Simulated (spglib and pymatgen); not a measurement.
A powder of Te$_{6}$RhBr$_{3}$ is trigonal.

Simulated powder pattern, Cu Kα, λ = 1.54184 Å (kinematic, ideal powder, no thermal factors, no anomalous dispersion; the 18 strongest lines at most, above 1 %, up to 2θ = 90°):

| 2θ (°) | I/Imax (%) |
|---|---|
| 11.73 | 54 |
| 22.58 | 6.8 |
| 23.59 | 9.5 |
| 29.62 | 9.1 |
| 30.61 | 100 |
| 31.19 | 13 |
| 35.71 | 6.8 |
| 39.00 | 18 |
| 43.25 | 6.0 |
| 44.42 | 35 |
| 48.26 | 26 |
| 50.90 | 8.2 |
| 52.41 | 14 |
| 62.38 | 9.1 |
| 63.71 | 7.0 |
| 73.99 | 8.0 |
| 76.91 | 12 |
| 82.57 | 5.9 |

Index the lines and give the lattice centring and cell parameters.

Centring R, a = 15.0862 Å, b = 15.0862 Å, c = 9.8695 Å, α = 90.00°, β = 90.00°, γ = 120.00°. Lines: 11.73° (1 1 -2 0), 22.58° (2 0 -2 2), 23.59° (2 2 -4 0), 29.62° (1 1 -2 3), 30.61° (3 1 -4 2), 31.19° (3 2 -5 1), 35.71° (3 3 -6 0), 39.00° (5 0 -5 2), 43.25° (5 2 -7 0), 44.42° (1 3 -4 4), 48.26° (4 4 -8 0), 50.90° (0 5 -5 4), 52.41° (0 7 -7 2)+(5 3 -8 2), 62.38° (7 0 -7 4)+(3 5 -8 4), 63.71° (1 8 -9 2), 73.99° (8 3 -11 2), 76.91° (4 4 -8 6), 82.57° (3 8 -11 4). The structure behind the pattern has space group R-3c, hexagonal axes (No. 167); the lines alone need not fix it.

Coordinates from mp-1205332 of the Materials Project (computed, not measured). By spglib and pymatgen, symprec 0.01 Å.
